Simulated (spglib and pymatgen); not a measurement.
## RbP2H5O8: a form to analyse

Space group C2/c (No. 15); a = 10.540 Å, b = 7.767 Å, c = 9.664 Å, α = 90.00°, β = 100.65°, γ = 90.00°

```csv
atom,site,symmetry,x,y,z
Rb,4a,-1,0.0000,0.0000,0.0000
H,4e,2,0.0000,0.3078,0.2500
H,8f,1,0.3171,0.2400,0.1728
H,8f,1,0.3406,0.0487,0.5130
P,8f,1,0.1816,0.4499,0.2008
O,8f,1,0.3114,0.0421,0.1589
O,8f,1,0.0826,0.3014,0.1790
O,8f,1,0.1496,0.5929,0.0829
O,8f,1,0.3168,0.3727,0.1814
```

Which lines does a powder of this crystal give with neutron radiation (λ = 1.5401 Å)?

Simulated powder pattern, neutron, λ = 1.5401 Å (kinematic, ideal powder, no thermal factors, coherent scattering alone; the 30 strongest lines at most, above 1 %, up to 2θ = 90°):

| 2θ (°) | I/Imax (%) | hkl |
|---|---|---|
| 18.66 | 28 | (002) |
| 22.87 | 55 | (020) |
| 22.92 | 100 | (-2 0 2) |
| 24.80 | 77 | (112) |
| 28.25 | 59 | (310) |
| 36.22 | 59 | (222) |
| 36.55 | 30 | (-1 3 1) |
| 36.58 | 26 | (023) |
| 36.62 | 28 | (-3 1 3) |
| 39.80 | 56 | (-1 3 2) |
| 43.63 | 46 | (-3 3 1) |
| 45.38 | 67 | (-2 2 4) |
| 45.89 | 26 | (-5 1 2) |
| 47.13 | 39 | (133) |
| 47.18 | 28 | (-4 2 3) |
| 48.48 | 34 | (-1 1 5) |
| 55.59 | 34 | (333) |
| 57.40 | 27 | (-5 3 2) |
| 58.38 | 26 | (-6 2 2) |
| 58.44 | 45 | (620) |
| 62.02 | 26 | (116) |
| 62.55 | 43 | (135) |
| 63.28 | 29 | (532) |
| 70.70 | 24 | (-3 3 6) |
| 70.76 | 47 | (-5 3 5) |
| 74.39 | 33 | (-4 4 5) |
| 80.59 | 25 | (-1 1 8) |
| 83.76 | 43 | (-7 3 5) |
| 84.90 | 25 | (643) |
| 86.01 | 37 | (733) |

Structure: Materials Project mp-1199511, relaxed with DFT. (spglib and pymatgen; tolerance 0.01 Å.)
